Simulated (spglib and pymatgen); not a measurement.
Space group P4/mbm (No. 127); a = b = 12.9716 Å, c = 4.2787 Å, α = β = γ = 90.00°

```json
[
 {"atom": "Dy", "site": "2a", "symmetry": "4/m..", "x": "0.0000", "y": "0.0000", "z": "0.0000"},
 {"atom": "Dy", "site": "4h", "symmetry": "m.2m", "x": "0.1748", "y": "0.3252", "z": "0.5000"},
 {"atom": "Dy", "site": "4h", "symmetry": "m.2m", "x": "0.3875", "y": "0.1125", "z": "0.5000"},
 {"atom": "Ge", "site": "4g", "symmetry": "m.2m", "x": "0.0671", "y": "0.4329", "z": "0.0000"},
 {"atom": "Ge", "site": "8i", "symmetry": "m..", "x": "0.2009", "y": "0.1618", "z": "0.0000"},
 {"atom": "Ge", "site": "8j", "symmetry": "m..", "x": "0.0027", "y": "0.1583", "z": "0.5000"},
 {"atom": "Rh", "site": "8i", "symmetry": "m..", "x": "0.0212", "y": "0.2449", "z": "0.0000"}
]
```

Question: List all atoms of the conventional cell.

Answer: 38 atoms, in fractional coordinates:

| atom | x | y | z |
|---|---|---|---|
| Dy | 0.0000 | 0.0000 | 0.0000 |
| Dy | 0.5000 | 0.5000 | 0.0000 |
| Dy | 0.1748 | 0.3252 | 0.5000 |
| Dy | 0.3252 | 0.8252 | 0.5000 |
| Dy | 0.6748 | 0.1748 | 0.5000 |
| Dy | 0.8252 | 0.6748 | 0.5000 |
| Dy | 0.1125 | 0.6125 | 0.5000 |
| Dy | 0.3875 | 0.1125 | 0.5000 |
| Dy | 0.6125 | 0.8875 | 0.5000 |
| Dy | 0.8875 | 0.3875 | 0.5000 |
| Ge | 0.0671 | 0.4329 | 0.0000 |
| Ge | 0.4329 | 0.9329 | 0.0000 |
| Ge | 0.5671 | 0.0671 | 0.0000 |
| Ge | 0.9329 | 0.5671 | 0.0000 |
| Ge | 0.1618 | 0.7991 | 0.0000 |
| Ge | 0.2009 | 0.1618 | 0.0000 |
| Ge | 0.2991 | 0.6618 | 0.0000 |
| Ge | 0.3382 | 0.2991 | 0.0000 |
| Ge | 0.6618 | 0.7009 | 0.0000 |
| Ge | 0.7009 | 0.3382 | 0.0000 |
| Ge | 0.7991 | 0.8382 | 0.0000 |
| Ge | 0.8382 | 0.2009 | 0.0000 |
| Ge | 0.0027 | 0.1583 | 0.5000 |
| Ge | 0.1583 | 0.9973 | 0.5000 |
| Ge | 0.3417 | 0.4973 | 0.5000 |
| Ge | 0.4973 | 0.6583 | 0.5000 |
| Ge | 0.5027 | 0.3417 | 0.5000 |
| Ge | 0.6583 | 0.5027 | 0.5000 |
| Ge | 0.8417 | 0.0027 | 0.5000 |
| Ge | 0.9973 | 0.8417 | 0.5000 |
| Rh | 0.0212 | 0.2449 | 0.0000 |
| Rh | 0.2449 | 0.9788 | 0.0000 |
| Rh | 0.2551 | 0.4788 | 0.0000 |
| Rh | 0.4788 | 0.7449 | 0.0000 |
| Rh | 0.5212 | 0.2551 | 0.0000 |
| Rh | 0.7449 | 0.5212 | 0.0000 |
| Rh | 0.7551 | 0.0212 | 0.0000 |
| Rh | 0.9788 | 0.7551 | 0.0000 |

Structure: Materials Project mp-1202174, relaxed with DFT. (spglib and pymatgen; tolerance 0.01 Å.)
